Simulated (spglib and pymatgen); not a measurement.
Space group C2/m (No. 12); a = 10.965 Å, b = 3.387 Å, c = 8.335 Å, α = 90.00°, β = 120.07°, γ = 90.00°

```tsv
atom	site	symmetry	x	y	z
K	4i	m	0.1635	0.0000	0.6299
Li	4i	m	0.3411	0.0000	0.0550
Zn	4i	m	0.0441	0.0000	0.1825
O	4i	m	0.0386	0.5000	0.3066
O	4i	m	0.1620	0.0000	0.0622
```

**Question.** Generate every atomic position in the conventional cell.

**Answer.** 20 atoms, in fractional coordinates:

```tsv
atom	x	y	z
K	0.1635	0.0000	0.6299
K	0.3365	0.5000	0.3701
K	0.6635	0.5000	0.6299
K	0.8365	0.0000	0.3701
Li	0.1589	0.5000	0.9450
Li	0.3411	0.0000	0.0550
Li	0.6589	0.0000	0.9450
Li	0.8411	0.5000	0.0550
Zn	0.0441	0.0000	0.1825
Zn	0.4559	0.5000	0.8175
Zn	0.5441	0.5000	0.1825
Zn	0.9559	0.0000	0.8175
O	0.0386	0.5000	0.3066
O	0.4614	0.0000	0.6934
O	0.5386	0.0000	0.3066
O	0.9614	0.5000	0.6934
O	0.1620	0.0000	0.0622
O	0.3380	0.5000	0.9378
O	0.6620	0.5000	0.0622
O	0.8380	0.0000	0.9378
```

Coordinates from mp-551092 of the Materials Project (computed, not measured). (spglib and pymatgen; tolerance 0.01 Å.)
